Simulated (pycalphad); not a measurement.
All values are pycalphad results on the COST 507 light-alloy database (1999) (1 atm), not direct measurements. The database dates from 1999; later assessments differ in places, in temperatures and in the compounds included. Phase fractions are per mole of atoms.

Task: Give the equilibrium state of Cr-28.3Zn (at.%) at 427 °C.

Result: BCC_A2, fraction 0.695, with <0.01 Zn at.%; CRZN13, fraction 0.305, with 92.9 Zn at.%.

Task: Give the equilibrium state of Cr-28.3Zn (at.%) at 827 °C.

Result: BCC_A2, fraction 0.706, with <0.01 Zn at.%; LIQUID, fraction 0.294, with 96.3 Zn at.%.

Database names, with the compositions (at.%) that they take in these runs: CRZN13: Zn 93 Cr 7. BCC_A2 is bcc.
